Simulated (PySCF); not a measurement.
SMILES [SiH2]([Si](F)(F)F)O (H3F3OSi2) (CAM-B3LYP/def2-SVP optimised geometry):

```
9

O     -1.013    -2.042     1.359
Si    -1.177    -0.434     1.732
Si    -0.247     0.823     0.000
F      1.358     0.823     0.000
F     -0.706     0.198    -1.411
F     -0.705     2.362     0.000
H     -1.358    -2.362     0.518
H     -0.439    -0.194     2.993
H     -2.596    -0.009     1.886
```

Calculation: CAM-B3LYP/def2-TZVP (PySCF).

### Question
What are the frontier orbital energies and the dipole moment?

### Answer
HOMO-2 -12.65 eV, HOMO-1 -11.28 eV, HOMO -10.22 eV, LUMO -0.11 eV, LUMO+1 0.84 eV; dipole moment 2.04 D.

Meta-Löwdin charges at CAM-B3LYP/def2-TZVP: O1 -0.75, Si2 0.64, Si3 1.42, F4 -0.49, F5 -0.50, F6 -0.49, H7 0.36, H8 -0.08, H9 -0.11.
